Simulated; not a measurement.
DFT, PBE, plane waves, the program's default PAW files: AlAu, long cell, atoms displaced (from the phase in space group 11, mp-1399) (Al16Au16), 32 atoms. Basis and mesh were picked for this test and aren't claimed converged.

```yaml
cell: 6.27, 3.50, 25.08 Å; 90, 91.5, 90°
distance_to_the_nearest_atom: 2.53 to 2.62 Å
task: single point
k mesh: 4×6×1
hamiltonian.xc: pbe
kind_of_files: paw
scf.occupations.method: gaussian
scf.occupations.width: 0.05 eV
scf.initial_density.chi_scale: 0.1
output.forces: true
binding of workers (--pin): off
k-point pools (--kpoint-pools): 1
memory maximum (--max-ram): 8GiB
accuracy: medium (default)
basis.precision: auto (default)
basis.xc_grid: 2 (default)
scf.eigensolver.kind: auto (default)
scf.convergence.dr2_threshold: 5.50623e-07 (default)
scf.lower_state_search: light (default)
k-points after symmetry: 14
bands_at_the_start: 208
electrons: 352
plane waves at Γ: 10727
cutoff (eV): 420
FFT grid: 45×24×180
symmetry_operations: 1
```

Settings of this run: scf.mixing.algorithm = broyden, scf.mixing.preconditioner = none; 4 threads.

```
iteration  dr2 (eV)     Hψ
---------  --------  -----
1            1.10e2  10776
2            8.44e2   7643
3            3.78e4  16899
4            1.03e2  13252
5            1.25e2   6586
6            4.97e1   5060
7            1.61e1   4683
8            9.14e0   3167
9            3.49e0   3383
10          9.10e-1   3121
11          4.06e-1   3311
12          8.54e-2   2839
13          9.78e-3   2788
14          3.47e-3   3177
15          1.91e-2   3381
16          1.96e-2   2860
17          1.06e-4   2851
18          1.71e-4   4439
19          1.00e-5   3833
20          2.77e-6   4042
21          6.99e-6   3846
22          6.89e-6   3562
23          3.02e-7   8690
```

It converged after 23 SCF iterations.

Task: The cycle is slow. Which setting should be changed?

Result: This is not unique; one that fits is scf.mixing.preconditioner = auto (default) (11 SCF iterations) or scf.mixing.preconditioner = kerker (12 SCF iterations), all else kept. The other changes of this size gave: scf.mixing.algorithm = auto (default) (22). In that run the program took: scf.eigensolver.kind band_cg, --slots 4. The first change moves the result by: energy under 0.001 meV/atom, forces (largest component) 0.39 meV/Å. Counts are of single runs.

Keys are those of the program.
